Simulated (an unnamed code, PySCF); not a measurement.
The pair A = PH3 (SMILES P) (first 4 atoms), B = C2H3N (SMILES CC#N); geometry from B3LYP-D3(BJ)/def2-TZVP.
(charge 0, multiplicity 1):
```xyz
10

P     -0.021    -0.232     0.452
H      0.050    -0.335    -0.961
H     -1.434    -0.158     0.481
H      0.152     1.173     0.463
C      0.672    -1.003     4.202
C     -0.246     0.082     3.897
N     -0.969     0.938     3.641
H      1.033    -1.442     3.271
H      1.521    -0.629     4.774
H      0.165    -1.772     4.786
```

Correlated levels freeze the cores. Rows in 6-31G* carry no dispersion term and start afresh at each structure (6-31G* with six Cartesian d functions).

The values were computed with the unnamed code (Gaussian orbitals); PySCF for 6-31G* rows.

Total energies (hartree), monomers frozen at their geometry in the pair:

```csv
structure,HF/6-31G*,B3LYP/def2-TZVPPD,CCSD(T)/aug-cc-pV(D+d)Z
AB,-474.3754512,-475.9904322,-475.0788508
A in the pair's basis,-342.4477462,-343.1778243,-342.6550926
B in the pair's basis,-131.9272673,-132.8117017,-132.4206401
A,-342.4476143,-343.1777450,-342.6542834
B,-131.9266497,-132.8116434,-132.4201205
```

### Question
Work out the interaction energy without and with the counterpoise correction, and the superposition error, for each level.

### Answer

E(AB) − E(A) − E(B), times 627.509 kcal/mol, with the monomers in their own basis and then in the pair's basis:
- HF/6-31G*: -0.74 uncorrected, -0.27 corrected; the monomers gain 0.47 kcal/mol from borrowed functions
- B3LYP/def2-TZVPPD: -0.66 uncorrected, -0.57 corrected; the monomers gain 0.09 kcal/mol from borrowed functions
- CCSD(T)/aug-cc-pV(D+d)Z: -2.79 uncorrected, -1.96 corrected; the monomers gain 0.83 kcal/mol from borrowed functions

The unnamed code is a quantum-chemistry and plane-wave program.
